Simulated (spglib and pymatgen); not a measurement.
Space group P-3m1 (No. 164); a = 3.765 Å, b = 3.765 Å, c = 9.434 Å, α = 90.00°, β = 90.00°, γ = 120.00°

| atom | site | symmetry | x | y | z |
|---|---|---|---|---|---|
| Gd | 2d | 3m. | 0.3333 | 0.6667 | 0.3546 |
| C | 1b | -3m. | 0.0000 | 0.0000 | 0.5000 |
| Cl | 2d | 3m. | 0.6667 | 0.3333 | 0.1691 |

List the strongest reflections for Mo Kα radiation (λ = 0.71073 Å).

Simulated powder pattern, Mo Kα, λ = 0.71073 Å (kinematic, ideal powder, no thermal factors, no anomalous dispersion; the 30 strongest lines at most, above 1 %, up to 2θ = 45°):

| 2θ (°) | I/Imax (%) | hkl |
|---|---|---|
| 4.32 | 75 | (0001) |
| 8.64 | 7.1 | (0002) |
| 12.51 | 26 | (1 0 -1 0) |
| 12.98 | 9.6 | (0003) |
| 13.24 | 40 | (0 1 -1 1)+(1 0 -1 1) |
| 15.23 | 100 | (1 0 -1 2)+(0 1 -1 2) |
| 17.33 | 9.9 | (0004) |
| 18.06 | 16 | (1 0 -1 3)+(0 1 -1 3) |
| 21.43 | 23 | (0 1 -1 4)+(1 0 -1 4) |
| 21.76 | 28 | (1 1 -2 0) |
| 22.20 | 9.9 | (1 1 -2 1) |
| 25.14 | 13 | (0 1 -1 5)+(1 0 -1 5) |
| 25.42 | 11 | (1 1 -2 3) |
| 25.56 | 7.6 | (2 0 -2 1)+(0 2 -2 1) |
| 26.67 | 21 | (0 2 -2 2)+(2 0 -2 2) |
| 27.95 | 15 | (1 1 -2 4) |
| 28.42 | 4.5 | (0 2 -2 3)+(2 0 -2 3) |
| 29.06 | 8.6 | (1 0 -1 6)+(0 1 -1 6) |
| 30.73 | 7.8 | (2 0 -2 4)+(0 2 -2 4) |
| 33.48 | 5.3 | (2 0 -2 5)+(0 2 -2 5) |
| 33.81 | 6.5 | (1 2 -3 1)+(2 1 -3 1) |
| 34.25 | 7.9 | (1 1 -2 6) |
| 34.68 | 18 | (2 1 -3 2)+(1 2 -3 2) |
| 36.08 | 4.2 | (2 1 -3 3)+(1 2 -3 3) |
| 37.38 | 5.7 | (0 1 -1 8)+(1 0 -1 8) |
| 37.84 | 5.9 | (1 1 -2 7) |
| 37.97 | 7.9 | (1 2 -3 4)+(2 1 -3 4) |
| 38.17 | 4.9 | (3 0 -3 0) |
| 40.29 | 5.8 | (1 2 -3 5)+(2 1 -3 5) |
| 42.98 | 4.8 | (2 1 -3 6)+(1 2 -3 6) |

Structure: Materials Project mp-29394, relaxed with DFT. By spglib and pymatgen, symprec 0.01 Å.
